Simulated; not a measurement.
HNa, charge -1, doublet, at the geometry of the source list (a state made from the parent by changing its charge; the spin is typed, not shown lowest) (a gas-phase anion, which may not be bound at this level). Base run: the program with R2SCAN/pcseg-1.

Input for the program:
Input for the program:
```yaml
crystal:
  periodic: [false, false, false]
  atoms:
    - {symbol: Na, position_ang: [0.43450000, 0.13180000, -0.63540000]}
    - {symbol: H, position_ang: [-0.43450000, -0.13180000, 0.63540000]}
basis:
  gaussian:
    orbitals: pcseg-1.json
hamiltonian:
  xc: r2scan
total_charge: -1
magnetization: {spin_polarized: true, initial_magnetization: 1}
```
The basis file holds pcseg-1 in the JSON format of the Basis Set Exchange.

Each row names what was changed in the base input (with any setting that the change needs).

| change | ΔE vs base (mEh) | outcome |
|---|---|---|
| base | 0.000 | converged |
| final_grid = 14, 28, 59 | -0.001 | converged |
| lower_state_search = off | 0.000 | converged |
| forces = on | 0.000 | converged |
| point_charge = charge:0.5 position_ang:-3.7629, -0.3555, 0.0981 | -68.093 | converged |
| fitting.mean_field = cc-pVTZ-JKFIT | - | input refused |
| final_grid = 10, 20, 41 | 0.000 | converged |
| accuracy = high | 0.001 | converged |
| lower_state_search = light | 0.000 | converged |
| final_grid = 6, 12, 29 | -0.012 | converged |
| nuclear_model = gaussian | 0.057 | converged |

A gas-phase anion may not be bound at this level; its values then depend on the basis.

- fitting.mean_field = cc-pVTZ-JKFIT: ended with `Error: cc-pvtz-jkfit.bse: the basis set cc-pVTZ-JKFIT has no functions for Na`
